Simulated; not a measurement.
A self-consistent single point of NaCaZrNbO₆ (P1, 10 atoms in the cell) with the unnamed code.

Method of the run: PBE0 (plane waves, PAW; the unnamed code).

```
NaCaZrNbO6
1.0
    0.00000     4.09009     4.09009
    4.09009     0.00000     4.09009
    4.09009     4.09009     0.00000
Na Ca Zr Nb O
1 1 1 1 6
Direct
  0.25175   0.25697   0.23978
  0.75149   0.74847   0.74959
  0.50746   0.49800   0.49117
  0.99662   0.00213   0.99832
  0.75190   0.25121   0.24447
  0.75992   0.24252   0.75676
  0.23778   0.75413   0.76016
  0.24658   0.75243   0.24289
  0.75509   0.75199   0.25520
  0.24140   0.24214   0.76166
```

Reference input (self-consistent single point, DFT, PBE0, plane waves, default PAW files): basis.ecutwfc = 420 eV; kpoints.mp_grid.grid = 3 3 3; hamiltonian.xc = pbe0; hamiltonian.pseudopotentials = {kind: paw}, with the files named one by one; scf.occupations.method = fixed. This run's input differs from it in these lines:

Input for the unnamed code:
```diff
@@ -19,3 +19,3 @@
 kpoints:
-  mp_grid: { grid: [3, 3, 3] }
+  mp_grid: { grid: [3, 3, 3], shift: [0.0, 0.0, 0.5] }
 hamiltonian:
```

Output (repeated stretches shortened):

```
   [... inner SCF lines left out ...]
SCF 1 stopped early in 3 iterations: F = -15457.320039 eV  dr2 = 3.68e-4
Functional: x = 0.75 pbe(κ = 0.804, μ = 0.2195149727645171) + 0.25 exact, c = pbe(β = 0.06672455060314922)
Exchange kernel: α = 0.2500, full range, Wigner–Seitz truncation, v(0) = 8285.2569 eV·Å³, q-mesh 3×3×3, nearest image of the exchange supercell L = 17.35 Å, …
SCF 2 stopped early in 7 iterations: F = -15461.851798 eV  dr2 = 1.04e-5
hybrid outer 1: dexx = +6.683e-2 eV, tail = 8.42e-5 eV
Exchange kernel: α = 0.2500, full range, Wigner–Seitz truncation, v(0) = 8285.2569 eV·Å³, q-mesh 3×3×3, nearest image of the exchange supercell L = 17.35 Å, …
SCF 3 converged in 6 iterations: F = -15461.851492 eV  dr2 = 8.75e-10
hybrid outer 2: dexx = +2.153e-6 eV, tail = 2.32e-8 eV, Δε = 3.31e-3 eV (about 6.10e-5 eV left of the loop's levels), ΔF = 5.20e-3 eV/Å (tail 4.48e-4)
the search or the solves at the SCF's close seem to have found levels that the self-consistency loop had missed (the run counts 3) …
hybrid SCF converged: 2 outer / 13 inner (+3 warm-up), last move |dexx| = 2.15e-6 eV, tail = 2.32e-8 eV
Stability not checked (fock_operator)
Free energy (F): -15461.851492 eV
Frozen-core exchange: fock
Internal energy: -15461.851492 eV  (E = F + TS)
E sigma→0 (E₀):  -15461.851492 eV
Fermi energy:    5.930766 eV
--- Forces (eV/Å), atoms counted from 1 ---
   [... lines left out ...]
  atom  10  O     -0.00887339     0.07629145    -0.13348521
--- Stress (GPa, compression-positive) ---
       -8.057061       0.185666       0.100933
        0.185666      -8.283256      -0.158008
        0.100934      -0.158008      -8.466128
  P = ⅓ Tr σ = -8.2688 GPa (-82.688 kbar)
  The stress holds the Pulay correction. Without it, at fixed plane waves, as pw.x and ABINIT print it: P = -8.6451 GPa
```

The run converged, with 16 iterations in all over 3 SCF loops. Against the reference run the free energy drops by 1.1 meV/atom, the pressure hardly changes (-8.25 to -8.27 GPa), the largest force moves little (1.051 to 1.058 eV/Å) and the gap on the mesh goes from 4.493 to 4.890 eV.

The starting cell comes from a database of computed structures (which also holds hypothetical and non-ambient phases and stackings), without a prior relaxation at this level. Its atoms were displaced at random from the sites of space group no. 216. Forces in this geometry exceed 1 eV/Å. The unnamed code's pressure includes its estimate of the finite-basis (Pulay) stress. Another mesh or the band path of this cell gives a smaller gap, so this value is not converged in the mesh.

Cost on one core of a shared machine: roughly 2 min.
